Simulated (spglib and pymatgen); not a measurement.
YNiGe₃: one structure

```
CELL_PARAMETERS angstrom
      2.03309   -10.75413     0.00000
      2.03309    10.75413     0.00000
      0.00000     0.00000     4.08783
ATOMIC_POSITIONS crystal
  Y  0.83128 0.16872 0.50000
  Y  0.16872 0.83128 0.50000
  Ni 0.60999 0.39001 0.00000
  Ni 0.39001 0.60999 0.00000
  Ge 0.05732 0.94268 0.00000
  Ge 0.94268 0.05732 0.00000
  Ge 0.28385 0.71615 0.00000
  Ge 0.71615 0.28385 0.00000
  Ge 0.44271 0.55729 0.50000
  Ge 0.55729 0.44271 0.50000
```

Question: Reduce this cell to its standard setting and name the space group.

Answer: Orthorhombic, point group mmm, Pearson symbol oS20; the primitive cell holds 10 atoms. Sites, in one of the equivalent choices of origin:

Space group Cmmm (No. 65); a = 4.066 Å, b = 21.508 Å, c = 4.088 Å, α = 90.00°, β = 90.00°, γ = 90.00°

```json
[
 {"atom": "Y", "site": "4j", "symmetry": "m2m", "x": "0.5000", "y": "0.3313", "z": "0.5000"},
 {"atom": "Ni", "site": "4i", "symmetry": "m2m", "x": "0.0000", "y": "0.3900", "z": "0.0000"},
 {"atom": "Ge", "site": "4i", "symmetry": "m2m", "x": "0.0000", "y": "0.0573", "z": "0.0000"},
 {"atom": "Ge", "site": "4i", "symmetry": "m2m", "x": "0.0000", "y": "0.2839", "z": "0.0000"},
 {"atom": "Ge", "site": "4j", "symmetry": "m2m", "x": "0.5000", "y": "0.0573", "z": "0.5000"}
]
```

The structure is the DFT-relaxed one (GGA, GGA+U or r2SCAN) of Materials Project entry mp-8467. Worked out with spglib and pymatgen to 0.01 Å.
